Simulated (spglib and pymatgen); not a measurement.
```cif
data_Ca2Co2Si2
_chemical_formula_sum 'Ca2 Co2 Si2'
_space_group_name_H-M_alt 'P4/nmm :1'
_space_group_IT_number 129
_space_group_name_Hall 'P 4ab 2ab -1ab'
_cell_length_a 3.87901
_cell_length_b 3.87901
_cell_length_c 7.58325
_cell_angle_alpha 90.000
_cell_angle_beta 90.000
_cell_angle_gamma 90.000
loop_
_space_group_symop_operation_xyz
  'x, y, z'
  '-y+1/2, x+1/2, z'
  '-x, -y, z'
  'y+1/2, -x+1/2, z'
  'x+1/2, -y+1/2, -z'
  '-y, -x, -z'
  '-x+1/2, y+1/2, -z'
  'y, x, -z'
  '-x+1/2, -y+1/2, -z'
  'y, -x, -z'
  'x+1/2, y+1/2, -z'
  '-y, x, -z'
  '-x, y, z'
  'y+1/2, x+1/2, z'
  'x, -y, z'
  '-y+1/2, -x+1/2, z'
loop_
_atom_site_label
_atom_site_type_symbol
_atom_site_symmetry_multiplicity
_atom_site_Wyckoff_symbol
_atom_site_fract_x
_atom_site_fract_y
_atom_site_fract_z
_atom_site_occupancy
Ca1 Ca 2 c 0.00000 0.50000 0.31376 1
Co1 Co 2 a 0.00000 0.00000 0.00000 1
Si1 Si 2 c 0.50000 0.00000 0.15339 1
```

Task: Do the factor-group analysis of the Γ-point phonons.

Result: Point group 4/mmm, 6 atoms in the primitive cell, 18 modes. Γ = 2A1g + B1g + 3Eg + 3A2u + 3Eu. Acoustic: A2u + Eu. IR active: 2A2u + 2Eu. Raman active: 2A1g + B1g + 3Eg. Silent: none. (Labels as in phonopy's character tables, standard setting.)

Coordinates from mp-1018658 of the Materials Project (computed, not measured). Analysis: spglib and pymatgen, 0.01 Å.
